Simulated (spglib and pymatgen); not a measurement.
Space group Immm (No. 71); a = 2.747 Å, b = 3.944 Å, c = 8.228 Å, α = β = γ = 90.00°

```csv
atom,site,symmetry,x,y,z
Mo,2a,mmm,0.0000,0.0000,0.0000
Pd,4i,mm2,0.0000,0.0000,0.3348
```

All Pd atoms are moved by 0.15 Å along [001], the rest is kept.

Give the symmetry of the changed crystal and its independent sites.

Orthorhombic, point group mm2 (order 4, from 8), Pearson symbol oI6. (No energy is implied.) Sites in one of the equivalent settings:

Space group Imm2 (No. 44); a = 2.747 Å, b = 3.944 Å, c = 8.228 Å, α = β = γ = 90.00°

| atom | site | symmetry | x | y | z |
|---|---|---|---|---|---|
| Mo | 2a | mm2 | 0.0000 | 0.0000 | 0.0000 |
| Pd | 2a | mm2 | 0.0000 | 0.0000 | 0.3530 |
| Pd | 2a | mm2 | 0.0000 | 0.0000 | 0.6834 |

The structure is the DFT-relaxed one (GGA, GGA+U or r2SCAN) of Materials Project entry mp-1206704. Analysis: spglib and pymatgen, 0.01 Å.
